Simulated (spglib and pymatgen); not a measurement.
A powder of Be₃Rh is tetragonal.

Simulated powder pattern, Cu Kα1, λ = 1.54056 Å (kinematic, ideal powder, no thermal factors, no anomalous dispersion; the 18 strongest lines at most, above 1 %, up to 2θ = 90°):

```
2θ (°)  I/Imax (%)
------  ----------
24.45           43
30.23          100
39.39           24
46.79           29
46.91           44
50.12          8.9
56.92           12
62.86           11
65.54           10
65.81           20
70.98          7.9
76.68           13
78.89          1.5
79.22          9.0
84.74          3.9
89.89          4.4
```

### Question
What lattice and cell parameters give these lines?

### Answer
Centring I, a = b = 3.2327 Å, c = 7.2747 Å, α = β = γ = 90.00°. Lines: 24.45° (002), 30.23° (101), 39.39° (110), 46.79° (103), 46.91° (112), 50.12° (004), 56.92° (200), 62.86° (202), 65.54° (114), 65.81° (211), 70.98° (105), 76.68° (213), 78.89° (006), 79.22° (204), 84.74° (220), 89.89° (222). The structure behind the pattern has space group I4/mmm (No. 139); the lines alone need not fix it.

The structure is the DFT-relaxed one (GGA, GGA+U or r2SCAN) of Materials Project entry mp-1183411. By spglib and pymatgen, symprec 0.01 Å.
